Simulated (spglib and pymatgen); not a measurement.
Film: AsRhO4, I4₁md (No. 109), a = b = 6.3469 Å, c = 5.9562 Å, α = β = γ = 90.00°.

Substrate: MgO, Fm-3m (No. 225), a = b = c = 4.1940 Å, α = β = γ = 90.00°; face (111).

**Question.** Find a small coincidence cell for low-index faces of AsRhO4 on MgO (111), and its misfit.

**Answer.** One answer among several that fit: lattice matching after Zur and McGill, cells up to 250 Å², about 3 % in length and 1 % in angle, strain as put on the film; geometry alone, chemistry at the interface ignored.

```json
[
 {"film face": "(001)", "film meshes": "5", "substrate meshes": "27", "area (Å²)": "205.6", "side 1 (Å)": "8.90", "side 2 (Å)": "23.54", "angle (°)": "79.1", "strain 1 (%)": "-0.9", "strain 2 (%)": "+2.9"},
 {"film face": "(100)", "film meshes": "4", "substrate meshes": "20", "area (Å²)": "152.3", "side 1 (Å)": "5.93", "side 2 (Å)": "25.68", "angle (°)": "90.0", "strain 1 (%)": "-0.4", "strain 2 (%)": "+1.2"},
 {"film face": "(110)", "film meshes": "7", "substrate meshes": "24", "area (Å²)": "182.8", "side 1 (Å)": "5.93", "side 2 (Å)": "30.96", "angle (°)": "84.5", "strain 1 (%)": "-0.4", "strain 2 (%)": "-1.9"},
 {"film face": "(101)", "film meshes": "5", "substrate meshes": "18", "area (Å²)": "137.1", "side 1 (Å)": "10.27", "side 2 (Å)": "13.59", "angle (°)": "79.1", "strain 1 (%)": "-1.9", "strain 2 (%)": "+1.1"}
]
```

MgO: Coordinates from mp-1265 of the Materials Project (computed, not measured).

The structure is the DFT-relaxed one (GGA, GGA+U or r2SCAN) of Materials Project entry mp-760507. Worked out with spglib and pymatgen to 0.01 Å.
